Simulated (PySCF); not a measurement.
Gas-phase reaction: P₂ + 5 H₂ + 2 Si ⇌ 2 H₃SiPH₂

Method: PySCF energies (xtb for GFN2) plus ideal-gas RRHO corrections (1 bar). † marks an energy on the PBE0/def2-TZVP geometry and frequencies; other levels use their own. MP2 and CCSD(T) freeze the core. 6-31G* has spherical d functions here. Open shells (unrestricted): Si (multiplicity 3, electronic degeneracy 9); the rest are closed-shell singlets. GFN2 has no spin-polarisation term. Spin-orbit splitting is ignored; it lowers the true energy and changes the entropy of Si. B3LYP is the form with VWN-RPA correlation. MP2 isn't extrapolated to the basis-set limit; its ΔH°(298 K) is -930.1 kJ in def2-SVP and -970.6 kJ in def2-TZVPP. CCSD(T) isn't extrapolated to the basis-set limit; its ΔH°(298 K) is -921.2 kJ in def2-SVP and -966.9 kJ in def2-TZVPP. The harmonic model lacks anharmonicity and excited electronic states, which grow with temperature; levels with a mode under 35 cm⁻¹ are left out. Internal rotation in H₃SiPH₂ is treated as a harmonic vibration of one conformer, which makes the entropy rough.

```tsv
level	ΔE electronic, kJ	ΔH°(298 K), kJ	ΔS°(298 K), J/K	ΔG°(1800 K), kJ
B3LYP/6-31G*	-998	-949	-648	253
CCSD(T)/def2-TZVPP†	-1015	-967	-648	232
GFN2-xTB	-1359	-1297	-643	-114
HF/def2-TZVP†	-918	-871	-648	328
M06-2X/def2-TZVP†	-1050	-1002	-648	196
MP2/def2-SVP†	-978	-930	-648	268
MP2/def2-TZVPP†	-1018	-971	-648	228
r2SCAN/def2-TZVP†	-1087	-1039	-648	159
ωB97M-V/def2-TZVP†	-1084	-1036	-648	162
ωB97X-V/def2-TZVP†	-1144	-1096	-648	103
```
ΔH° is lowest at GFN2-xTB and highest at HF/def2-TZVP†. No reference value is set beside these.
